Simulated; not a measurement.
System: H3P (cation, charge +1), doublet: umbrella (inversion) coordinate, bond length relaxed. Scanned: angle between the P-H bonds and the threefold axis (90 = planar). Other coordinates (P-H bond length) were minimised at PBE0/def2-TZVP.

Methods: UKS-PBE/def2-SVP = unrestricted PBE/def2-SVP; UKS-PBE0/def2-SVP = unrestricted PBE0/def2-SVP run with an electronic-structure code; CCSD(T)/def2-SVP = CCSD(T) on UHF/def2-SVP, frozen core; NEVPT2/def2-SVP = unnamed code with SC NEVPT2 on CASSCF(7,7)/def2-SVP, frozen core; NEVPT4(SD)/def2-SVP = FIC NEVPT4(SD) on CASSCF(7,7)/def2-SVP, frozen core; MRCISD+Q/def2-SVP = FIC MRCISD+Q on CASSCF(7,7)/def2-SVP, frozen core; CCSDT(Q)/def2-SVP = CCSDT(Q) on UHF/def2-SVP, frozen core run with an electronic-structure code; FCI/def2-SVP = full CI/def2-SVP, frozen core.

Cost and accuracy over the 14 points of the scan, with FCI/def2-SVP as yardstick. Costs are rough ratios of core time on shared cores, each with its mean field (Kohn-Sham runs search longer for lower solutions than correlated ones do); the miss is the largest error against full CI of the profile after the mean shift, in kJ/mol.

Which is the cheapest of these levels that stays within 0.54 kJ/mol of FCI/def2-SVP?

CCSD(T)/def2-SVP.

```tsv
level	relative cost	largest error
UKS-PBE/def2-SVP	1	9.3
UKS-PBE0/def2-SVP	1	1.6
CCSD(T)/def2-SVP	1	0.5
NEVPT2/def2-SVP	3	1.9
NEVPT4(SD)/def2-SVP	4	0.6
MRCISD+Q/def2-SVP	5	0.4
CCSDT(Q)/def2-SVP	10	0.0
```

Costs within a factor of two of each other count as equal.

The scan ran from 90.0 to 132.0; beyond the range shown the relaxed coordinates jump or full CI changes its symmetry label.
